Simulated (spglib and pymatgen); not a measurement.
## Ag$_{3}$AuS$_{2}$ in R-3m

```cif
data_Ag9Au3S6
_chemical_formula_sum 'Ag9 S6 Au3'
_space_group_name_H-M_alt 'R-3m :H'
_space_group_IT_number 166
_space_group_name_Hall '-R 3 2"'
_cell_length_a 7.91111
_cell_length_b 7.91111
_cell_length_c 8.42574
_cell_angle_alpha 90.000
_cell_angle_beta 90.000
_cell_angle_gamma 120.000
loop_
_atom_site_label
_atom_site_type_symbol
_atom_site_symmetry_multiplicity
_atom_site_Wyckoff_symbol
_atom_site_fract_x
_atom_site_fract_y
_atom_site_fract_z
_atom_site_occupancy
Ag1 Ag 9 d 0.50000 0.50000 0.50000 1
S1 S 6 c 0.00000 0.00000 0.22920 1
Au1 Au 3 b 0.00000 0.00000 0.50000 1
```

**Question.** What layers does a cut along (001) meet, and what is the surface unit cell?

**Answer.** Surface mesh 7.911 Å × 7.911 Å, angle 120.0°, area 54.20 Å². The stacking repeats (up to a lateral shift) every 2.809 Å. Layers (atoms within 0.1 Å grouped), per mesh:

```json
[
 {"layer": "1", "height (Å)": "0.00", "atoms": "S", "gap to next (Å)": "0.53"},
 {"layer": "2", "height (Å)": "0.53", "atoms": "Au Ag3", "gap to next (Å)": "0.53"},
 {"layer": "3", "height (Å)": "1.05", "atoms": "S", "gap to next (Å)": "1.75"}
]
```

Coordinates from mp-34460 of the Materials Project (computed, not measured). Worked out with spglib and pymatgen to 0.01 Å.
